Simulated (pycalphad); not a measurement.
Source of the numbers: pycalphad with the COST 507 light-alloy database (1999); pressure 1 atm. These are 1990s assessments: newer ones move some temperatures and phases. Kinetics are ignored, which matters at the lower temperatures.

Task: How does the equilibrium phase assembly of Mg-4.692Cu-8.818Zn (wt.%) change on cooling from 777 °C to 77 °C?

Result: 
```tsv
T (°C)	phases above	phases below
604.9	liquid	hcp + liquid
448.0	hcp + liquid	hcp + LAVES_C15 + liquid
447.0	hcp + LAVES_C15 + liquid	hcp + LAVES_C15
```
Changes were sought between steps of 20 K, so a narrower field can be missed.

Database names, with the compositions (at.%) that they take in these runs: LAVES_C15: Zn 38-43 Mg 33 Cu 24-29.
